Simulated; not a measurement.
# Worked example: self-consistent single point of the (100) slab of Mg (cut from a parent of space group no. 194; 6 atoms in the cell) in the unnamed code

Method: revPBE, PAW files made with PBE (plane waves; the unnamed code).

Input:

Input for the unnamed code:
```yaml
crystal:
  lattice:
    - [3.21452500, 0.00000000, 0.00000000]
    - [0.00000000, 5.21009200, 0.00000000]
    - [0.00000000, 0.00000000, 17.32550000]
  atoms:
    - { symbol: Mg, position: [0.08333300, 0.25000000, 0.39429700] }
    - { symbol: Mg, position: [0.08333300, 0.75000000, 0.28859200] }
    - { symbol: Mg, position: [0.58333300, 0.25000000, 0.55285000] }
    - { symbol: Mg, position: [0.58333300, 0.75000000, 0.44714400] }
    - { symbol: Mg, position: [0.08333300, 0.25000000, 0.71140800] }
    - { symbol: Mg, position: [0.08333300, 0.75000000, 0.60570300] }
kpoints:
  mp_grid: { grid: [7, 5, 1] }
hamiltonian:
  xc: revpbe
  pseudopotentials: { paw: { folder: ./paw }, kind: paw }
scf:
  occupations: { method: gaussian, width: 0.1 }
output:
  forces: true
  eigenvalues: true
  stress: true
```

Output, abridged:

```
WARN the atoms were moved onto the symmetric positions of the space group found under crystal.symmetry.tolerance 1.0e-5 (fractional …
WARN basis.ecutwfc = 420 eV, the default
Pseudopotentials: kind: paw
Pseudopotential: Mg, paw, valence charge 10
Crystal: 6 atoms, lattice volume = 290.167 Å³
Basis set: ecut = 420 eV, 5719 PW (Γ), exchange–correlation on 48×72×240 points (8 copies of the dense FFT grid, shifted against one another)
Bands: 36, of which v1, the nominal top of the filled ones, is band 30 counted from 1 (29 counted from 0)
Symmetry: 8 space group operations
Space group: Pmma (ITA 51), of the structure as read, at distance tolerance 6.6e-5 Å
k-points: 12 of 35
PAW frozen core: Mg, regenerated for the run's functional, and the local potential with it
Initial density: superposition of atomic densities (neutral atoms: chi_scale 0, normalization atom)
Initial wavefunctions: pseudopotential atomic-orbital guess
Eigensolver: davidson
Functional: x = revpbe(κ = 1.245, μ = 0.2195149727645171), c = pbe(β = 0.06672455060314922)
SCF iter   1: F=—  HF=-11553.758748 eV  |F-HF|=—  |Δ(HF+E_count)|=         —  Δρ=1.19e-2  dr2=3.45e0  ethr=3.10e-3  ⟨swp⟩=9.8  Hψ=2053  notcnv=0
all-band conjugate gradients solve this SCF's bands
preconditioner: auto → LDOS
SCF iter   2: F=—  HF=-11553.337455 eV  |F-HF|=—  |Δ(HF+E_count)|=   4.21e-1  Δρ=3.62e-3  dr2=8.18e-2  ethr=3.10e-3  ⟨swp⟩=2.8  Hψ=597  notcnv=0  defer=12
SCF iter   3: F=—  HF=-11553.357229 eV  |F-HF|=—  |Δ(HF+E_count)|=   1.98e-2  Δρ=1.02e-3  dr2=6.12e-3  ethr=1.36e-4  ⟨swp⟩=2.0  Hψ=552  notcnv=0  defer=12
SCF iter   4: F=—  HF=-11553.357925 eV  |F-HF|=—  |Δ(HF+E_count)|=   6.96e-4  Δρ=3.23e-4  dr2=6.49e-4  ethr=1.02e-5  ⟨swp⟩=2.0  Hψ=511  notcnv=0  defer=12
SCF iter   5: F=—  HF=-11553.357987 eV  |F-HF|=—  |Δ(HF+E_count)|=   6.15e-5  Δρ=9.43e-5  dr2=4.75e-5  ethr=1.08e-6  ⟨swp⟩=2.0  Hψ=491  notcnv=0  defer=12
SCF iter   6: F=—  HF=-11553.357975 eV  |F-HF|=—  |Δ(HF+E_count)|=   1.12e-5  Δρ=1.80e-5  dr2=1.27e-6  ethr=7.92e-8  ⟨swp⟩=2.0  Hψ=508  notcnv=0  defer=12
SCF iter   7: F=-11553.357976 eV  HF=-11553.357976 eV  |F-HF|=6.02e-8  |Δ(HF+E_count)|=   3.05e-7  Δρ=3.50e-6  dr2=4.36e-8  ethr=1.67e-10  ⟨swp⟩=13.3  Hψ=2199  notcnv=0
SCF 1 converged in 7 iterations: F = -11553.357976 eV  dr2 = 4.36e-8
SCF converged after 7 iterations
Free energy (F): -11553.357976 eV
Harris-Foulkes:  -11553.357976 eV  (|F-HF|=6.02e-8)
Internal energy: -11553.344354 eV  (E = F + TS)
E sigma→0 (E₀):  -11553.351165 eV
Entropy (-TS):   -0.013622 eV (-2.270 meV/atom)
Fermi energy:    0.958467 eV
--- Per-component energies (eV) ---
  E_band       = -2429.517270
  E_kinetic    = 409.716221
  E_local      = -25379.407934  (includes V_loc(G=0)·N_el)
  E_nonlocal   = 1175.373606
  E_hartree    = 10912.609652
  E_xc         = -152.081594
  E_vxc        = -195.378427  (∫ρ·V_xc dr)
  E_paw        = -1821.163681  (= ΣΔE_a)
  E_vpaw       = -265.020113  (= ΣTr[D̂ρ^β])
  E_aug_tail   = -0.000920  (compensation charges beyond the density's cutoff)
  E_ewald      = 3301.720477
  E_core_change = -0.110180  (= ΣΔE_core)
  E_smearing   = -0.013622  (= −TS)
  E_closure    = -0.000000  (closes the sum)
  Σ components = -11553.357976   (vs F -11553.357976, Δ=0.00e0)
--- Forces (eV/Å), atoms counted from 1 ---
  atom   1  Mg     0.00000000     0.00000000    -0.10442438
  atom   2  Mg     0.00000000     0.00000000     0.03305418
  atom   3  Mg     0.00000000     0.00000000     0.07257067
  atom   4  Mg     0.00000000     0.00000000    -0.07257067
  atom   5  Mg     0.00000000     0.00000000    -0.03305418
  atom   6  Mg     0.00000000     0.00000000     0.10442438
  max |Σ_I F_I| component: 0.00e0 eV/Å
--- Stress (GPa, compression-positive) ---
       -0.821042       0.000000       0.000000
        0.000000       0.024953       0.000000
        0.000000       0.000000       0.165605
  P = ⅓ Tr σ = -0.2102 GPa (-2.102 kbar)
  The stress holds the Pulay correction. Without it, at fixed plane waves, as pw.x and ABINIT print it: P = -0.2140 GPa
--- Band table (eV; the first three rows and the last of 12) ---
  k-point 0: bands = ["-75.5446", "-75.5446", "-75.2533", "-75.2533", "-75.0823", "-75.0813", "-42.1821", "-42.1821", "-42.1743", "-42.1743", "-42.1272", "-42.1272", "-41.8872", "-41.8870", "-41.8604", "-41.8601", "-41.8548", "-41.8546", "-41.7074", [...]
  k-point 1: bands = ["-75.5446", "-75.5446", "-75.2533", "-75.2533", "-75.0822", "-75.0814", "-42.1821", "-42.1821", "-42.1743", "-42.1743", "-42.1272", "-42.1272", "-41.8872", "-41.8871", "-41.8602", "-41.8600", "-41.8547", "-41.8546", "-41.7073", [...]
  k-point 2: bands = ["-75.5446", "-75.5446", "-75.2533", "-75.2533", "-75.0820", "-75.0817", "-42.1822", "-42.1822", "-42.1743", "-42.1743", "-42.1272", "-42.1272", "-41.8872", "-41.8871", "-41.8599", "-41.8598", "-41.8547", "-41.8546", "-41.7068", [...]
  k-point 11: bands = ["-75.5438", "-75.5438", "-75.2525", "-75.2525", "-75.0812", "-75.0809", "-42.1809", "-42.1809", "-42.1731", "-42.1731", "-42.1411", "-42.1411", "-41.8858", "-41.8857", "-41.8692", "-41.8691", "-41.8587", "-41.8587", [...]
```

The run converged in 7 iterations.

The starting cell comes from a database of computed structures (which also holds hypothetical and non-ambient phases and stackings), without a prior relaxation at this level. The slab is cut from that crystal, and its faces are unrelaxed. Its lattice was rescaled in the plane by a random factor within 2.5 % of one.
